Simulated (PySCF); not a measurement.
Gas-phase reaction: 2 CClF₃ = F + Cl₂ + C₂F₅

Method: PySCF energies plus ideal-gas RRHO corrections (1 bar). † marks an energy on the PBE0/def2-TZVP geometry and frequencies; other levels use their own. MP2 freezes the core. 6-31G* has spherical d functions here. Open shells (unrestricted): F (multiplicity 2), C₂F₅ (multiplicity 2); the rest are closed-shell singlets. Spin-orbit splitting is ignored; it lowers the true energy and changes the entropy of F. C₂F₅: computed as isolated molecules; such fragments, hydroxides, amides, oligomers or adducts are transient or little studied in the gas. MP2 isn't extrapolated to the basis-set limit.

MP2/def2-SVP† gives ΔH°(298 K) = 648 kJ.

What do LDA/def2-TZVP†, HF/6-31G*, r2SCAN/def2-TZVP† give?

LDA/def2-TZVP†: 724 kJ; HF/6-31G*: 436 kJ; r2SCAN/def2-TZVP†: 600 kJ. For scale, ΔH°(298 K) is 648 kJ at this level, 611 kJ at ωB97M-V/def2-TZVP†, and runs from 421 to 724 kJ over the 18 levels computed.
